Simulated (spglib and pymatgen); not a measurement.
Simulated powder pattern, Fe Kα, λ = 1.93735 Å (kinematic, ideal powder, no thermal factors, no anomalous dispersion; the 14 strongest lines at most, above 1 %, up to 2θ = 90°):

| 2θ (°) | I/Imax (%) |
|---|---|
| 30.69 | 86 |
| 43.95 | 46 |
| 49.47 | 19 |
| 54.56 | 100 |
| 63.91 | 13 |
| 72.55 | 18 |
| 80.81 | 1.0 |
| 84.85 | 3.8 |
| 88.87 | 57 |

**Question.** Pick the candidate that matches the pattern.
A) HgTe, P3₂21 (No. 154), a = b = 4.6629 Å, c = 10.4080 Å, α = β = 90.00°, γ = 120.00°
B) Ti3Hg, Pm-3n (No. 223), a = b = c = 5.1771 Å, α = β = γ = 90.00°
C) TiHg, P4/mmm (No. 123), a = b = 3.0156 Å, c = 4.1011 Å, α = β = γ = 90.00°
D) HgS, F-43m (No. 216), a = b = c = 5.9393 Å, α = β = γ = 90.00°

**Answer.** B, Ti3Hg, Pm-3n (No. 223), a = b = c = 5.1771 Å, α = β = γ = 90.00°

Other candidates: HgTe, DFT-relaxed, Materials Project mp-1071269; HgS, DFT-relaxed, Materials Project mp-1123; TiHg, DFT-relaxed, Materials Project mp-1526.

Structure: Materials Project mp-2354, relaxed with DFT. Analysis: spglib and pymatgen, 0.01 Å.
